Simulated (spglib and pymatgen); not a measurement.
# Ho2P7Rh12: a form to analyse

```cif
data_Ho2P7Rh12
_chemical_formula_sum 'Ho2 P7 Rh12'
_space_group_name_H-M_alt 'P-3'
_space_group_IT_number 147
_space_group_name_Hall '-P 3'
_cell_length_a 9.51716
_cell_length_b 9.51716
_cell_length_c 3.84971
_cell_angle_alpha 90.000
_cell_angle_beta 90.000
_cell_angle_gamma 120.000
loop_
_atom_site_label
_atom_site_type_symbol
_atom_site_symmetry_multiplicity
_atom_site_Wyckoff_symbol
_atom_site_fract_x
_atom_site_fract_y
_atom_site_fract_z
_atom_site_occupancy
Ho1 Ho 2 d 0.66667 0.33333 0.25016 1
P1 P 1 b 0.00000 0.00000 0.50000 1
P2 P 6 g 0.12013 0.40583 0.24459 1
Rh1 Rh 6 g 0.06890 0.61807 0.24963 1
Rh2 Rh 6 g 0.26107 0.10919 0.24963 1
```

Compute the powder pattern for Cu Kα radiation (λ = 1.54184 Å).

Simulated powder pattern, Cu Kα, λ = 1.54184 Å (kinematic, ideal powder, no thermal factors, no anomalous dispersion; the 30 strongest lines at most, above 1 %, up to 2θ = 90°):

| 2θ (°) | d (Å) | I/Imax (%) | hkl |
|---|---|---|---|
| 25.54 | 3.488 | 3.1 | (0 1 -1 1)+(1 0 -1 1) |
| 28.66 | 3.115 | 14 | (1 2 -3 0)+(2 1 -3 0) |
| 29.85 | 2.993 | 2.6 | (2 -1 -1 1)+(1 1 -2 1) |
| 37.13 | 2.422 | 100 | (1 2 -3 1)+(3 -1 -2 1) |
| 37.81 | 2.379 | 8.6 | (2 2 -4 0) |
| 39.42 | 2.286 | 2.2 | (3 1 -4 0)+(1 3 -4 0) |
| 40.33 | 2.236 | 4.5 | (0 3 -3 1)+(3 0 -3 1) |
| 43.94 | 2.061 | 5.0 | (4 0 -4 0) |
| 46.19 | 1.966 | 6.8 | (4 -3 -1 1)+(4 -1 -3 1) |
| 47.22 | 1.925 | 15 | (0002) |
| 48.12 | 1.891 | 6.8 | (2 3 -5 0)+(3 2 -5 0) |
| 50.22 | 1.817 | 1.9 | (4 0 -4 1)+(0 4 -4 1) |
| 50.76 | 1.799 | 18 | (4 1 -5 0)+(1 4 -5 0) |
| 54.03 | 1.697 | 2.5 | (2 3 -5 1)+(5 -2 -3 1) |
| 56.17 | 1.637 | 5.5 | (3 -1 -2 2)+(1 2 -3 2) |
| 61.16 | 1.515 | 4.6 | (5 0 -5 1)+(0 5 -5 1) |
| 62.02 | 1.496 | 3.2 | (2 2 -4 2)+(4 -2 -2 2) |
| 63.15 | 1.472 | 1.8 | (3 1 -4 2)+(4 -3 -1 2) |
| 64.54 | 1.444 | 7.9 | (6 -2 -4 1)+(2 4 -6 1) |
| 66.47 | 1.407 | 3.5 | (0 4 -4 2)+(4 0 -4 2) |
| 67.83 | 1.382 | 1.8 | (6 -5 -1 1)+(5 1 -6 1) |
| 69.71 | 1.349 | 3.3 | (2 3 -5 2)+(5 -2 -3 2) |
| 71.84 | 1.314 | 12 | (4 1 -5 2)+(5 -4 -1 2) |
| 73.15 | 1.294 | 2.5 | (6 0 -6 1)+(0 6 -6 1) |
| 74.19 | 1.278 | 3.6 | (3 4 -7 1)+(7 -3 -4 1) |
| 76.27 | 1.248 | 4.0 | (7 -5 -2 1)+(5 2 -7 1) |
| 81.04 | 1.187 | 9.9 | (3 -1 -2 3)+(1 2 -3 3) |
| 81.80 | 1.177 | 2.2 | (3 5 -8 0)+(5 3 -8 0) |
| 86.42 | 1.126 | 7.0 | (3 5 -8 1)+(8 -3 -5 1) |
| 89.85 | 1.092 | 2.7 | (1 7 -8 0)+(7 1 -8 0) |

The structure is the DFT-relaxed one (GGA, GGA+U or r2SCAN) of Materials Project entry mp-1224115. Worked out with spglib and pymatgen to 0.01 Å.
